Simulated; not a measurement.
CH5BrO2Sn (SMILES [CH3][Sn]([OH])([OH])[Br]), singlet, geometry from GFN2-xTB (such geometries of metal compounds can be far from the true shape) (all electrons, no relativity), with bond 8-1 at 2.4 times its length; CASSCF(4,6)/STO-3G run with an electronic-structure code.

The program was given this input:
Input for the program:
```yaml
crystal:
  periodic: [false, false, false]
  atoms:
    - {symbol: C, position_ang: [2.43556933, -0.17013601, -0.56119299]}
    - {symbol: Sn, position_ang: [0.28144915, 0.13629176, -0.52856640]}
    - {symbol: O, position_ang: [-0.75821228, -0.82882715, -1.90485034]}
    - {symbol: O, position_ang: [-0.13963794, 1.99661858, -0.93934884]}
    - {symbol: Br, position_ang: [-0.79543315, -0.42644553, 1.64292641]}
    - {symbol: H, position_ang: [2.89494412, 0.74667307, -0.21405572]}
    - {symbol: H, position_ang: [2.71776492, -0.38100169, -1.58503856]}
    - {symbol: H, position_ang: [3.03033023, -2.15989902, 1.00451171]}
    - {symbol: H, position_ang: [-1.10418146, -1.69168291, -1.68076781]}
    - {symbol: H, position_ang: [-0.85482499, 2.11470569, -1.56467494]}
basis:
  gaussian:
    orbitals: STO-3G
hamiltonian:
  xc: hf
magnetization: {spin_polarized: false}
correlation: {active_space: {window: {electrons: 4, orbitals: 6}}}
```

What the program printed (banner, timings and long lists left out):

```
Functional definition: HF
823 factors; integrals over basis functions are off by at most 3.3e-5 eV
mean field evaluation 1: about -236615.6815 eV, gradient 3.5e1 eV
mean field evaluation 2: about -236615.7549 eV, gradient 3.5e1 eV
mean field evaluation 4: about -236621.7220 eV, gradient 7.3e0 eV
mean field evaluation 8: about -236621.9672 eV, gradient 5.6e-4 eV
mean field -236621.96719924 eV, -8695.6969064420 hartree, gradient 5.6e-6 eV, S^2 0.000000; 0 other end points of the search recorded, 0 dependent functions left out
reference -236621.96719924 eV, -8695.6969064420 hartree; 56, 56 occupied and 9, 9 virtual orbitals, 823 factors
state -236627.34592016 eV, -8695.8945707900 hartree
Total energy: -236627.34592016 eV, -8695.8945707900 hartree
```
